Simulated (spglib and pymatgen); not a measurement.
Simulated powder pattern, Fe Kα, λ = 1.93735 Å (kinematic, ideal powder, no thermal factors, no anomalous dispersion; the 14 strongest lines at most, above 1 %, up to 2θ = 90°):

| 2θ (°) | I/Imax (%) |
|---|---|
| 26.29 | 100 |
| 51.63 | 57 |
| 54.11 | 64 |
| 63.37 | 30 |
| 69.83 | 23 |
| 86.04 | 20 |

Pick the candidate that matches the pattern.
A. LiPt2, Fd-3m, origin choice 1 (No. 227), a = b = c = 7.3773 Å, α = β = γ = 90.00°
B. LiBr, Fm-3m (No. 225), a = b = c = 5.4454 Å, α = β = γ = 90.00°
C. PtSe2, P-3m1 (No. 164), a = b = 3.7173 Å, c = 5.8201 Å, α = β = 90.00°, γ = 120.00°
D. K2Pt, Fm-3m (No. 225), a = b = c = 7.5629 Å, α = β = γ = 90.00°

A, LiPt2, Fd-3m, origin choice 1 (No. 227), a = b = c = 7.3773 Å, α = β = γ = 90.00°

Other candidates: LiBr, DFT-relaxed, Materials Project mp-23259; K2Pt, DFT-relaxed, Materials Project mp-1062676; PtSe2, DFT-relaxed, Materials Project mp-1115.

Structure: Materials Project mp-30764, relaxed with DFT. Worked out with spglib and pymatgen to 0.01 Å.
